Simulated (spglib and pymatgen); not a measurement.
## V₂CuO₆ structure problem

Here is the system:

```
V2CuO6
1.0
    3.65439     0.00000     0.00000
    1.36931     4.77530     0.00000
    0.54808     1.46568     6.61290
V Cu O
2 1 6
Direct
  0.19890   0.56091   0.67596
  0.80110   0.43909   0.32404
  0.00000   0.00000   0.00000
  0.06688   0.87995   0.74923
  0.93312   0.12005   0.25077
  0.26953   0.29057   0.88404
  0.73047   0.70943   0.11596
  0.28523   0.44511   0.40585
  0.71477   0.55489   0.59415
```

Determine the space group and list the independent atoms.

Triclinic, point group -1, Pearson symbol aP9; the primitive cell holds 9 atoms. Sites, in one of the equivalent choices of origin:

Space group P-1 (No. 2); a = 3.6544 Å, b = 4.9677 Å, c = 6.7955 Å, α = 76.73°, β = 85.37°, γ = 74.00°

| atom | site | symmetry | x | y | z |
|---|---|---|---|---|---|
| V | 2i | 1 | 0.1989 | 0.5609 | 0.6760 |
| Cu | 1a | -1 | 0.0000 | 0.0000 | 0.0000 |
| O | 2i | 1 | 0.9331 | 0.1200 | 0.2508 |
| O | 2i | 1 | 0.2695 | 0.2906 | 0.8840 |
| O | 2i | 1 | 0.2852 | 0.4451 | 0.4059 |

Structure: Materials Project mp-2234110, relaxed with DFT. (spglib and pymatgen; tolerance 0.01 Å.)
